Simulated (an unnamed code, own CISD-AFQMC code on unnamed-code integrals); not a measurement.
F2Si, SMILES `F[Si]F` (excited triplet) (charge 0, multiplicity 3). This triplet is an excited state, 3.20 eV above the relaxed singlet at the level composite: frozen-core CCSD(T) with HF/cc-pVQZ and the correlation energy extrapolated as X^-3 from cc-pVTZ and cc-pVQZ, plus CCSDT(Q) minus CCSD(T) in cc-pVDZ // PBE0-D3(BJ)/def2-TZVP (unnamed code).

Z-matrix (Å, degrees):
```
Si
F 1 1.5975
F 1 1.5975 2 113.68
```
Charge 0, spin multiplicity 3.

Frozen-core correlation energies in cc-pVDZ at a geometry from PBE0-D3(BJ)/def2-TZVP, on an HF energy of -487.80775 Ha (<S^2> = 2.00). Wave-function levels are from the unnamed code, the walk from an own CISD-AFQMC code on the unnamed code integrals (time step 0.005/Ha, trial state from CCSD amplitudes, largest double 0.03).

| level | correlation energy (mHa) |
|---|---|
| MP2 | -428.4 |
| CCSD | -435.5 |
| CCSD(T) | -442.9 |
| CCSDT(Q) | -444.5 |

Q: What correlation energy does phaseless AFQMC give, and where does it lie among these levels?

A: -444.4 ± 0.4 mHa (one standard error). AFQMC minus each level: MP2 -15.9 mHa, CCSD -8.9 mHa, CCSD(T) -1.4 mHa, CCSDT(Q) +0.2 mHa.
